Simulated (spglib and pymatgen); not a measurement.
# Na2La2Ti3O10 in I4/mmm

Space group I4/mmm (No. 139); a = b = 3.871 Å, c = 28.878 Å, α = β = γ = 90.00°

| atom | site | symmetry | x | y | z |
|---|---|---|---|---|---|
| Na | 4e | 4mm | 0.0000 | 0.0000 | 0.2882 |
| La | 4e | 4mm | 0.0000 | 0.0000 | 0.4247 |
| Ti | 4e | 4mm | 0.0000 | 0.0000 | 0.1478 |
| Ti | 2a | 4/mmm | 0.0000 | 0.0000 | 0.0000 |
| O | 8g | 2mm. | 0.0000 | 0.5000 | 0.1332 |
| O | 4e | 4mm | 0.0000 | 0.0000 | 0.2086 |
| O | 4c | mmm. | 0.0000 | 0.5000 | 0.0000 |
| O | 4e | 4mm | 0.0000 | 0.0000 | 0.0673 |

### Question
Describe the stacking of atomic layers parallel to (110) and the surface mesh of an ideal cut.

### Answer
Surface mesh 5.475 Å × 14.696 Å, angle 100.7°, area 79.05 Å². The stacking repeats (up to a lateral shift) every 2.737 Å. Layers (atoms within 0.1 Å grouped), per mesh:

```
layer  height (Å)           atoms  formal charge  gap to next (Å)
-----  ----------  --------------  -------------  ---------------
1            0.00              O6            -12             1.37
2            1.37  La2 Na2 O4 Ti3            +12             1.37
```

With formal charges Na +1, La +3, Ti +4, O -2: every repeat unit of whole layers carries a dipole, Tasker type III (polar); the ideal cut needs charge compensation.

Coordinates from mp-6144 of the Materials Project (computed, not measured). By spglib and pymatgen, symprec 0.01 Å.
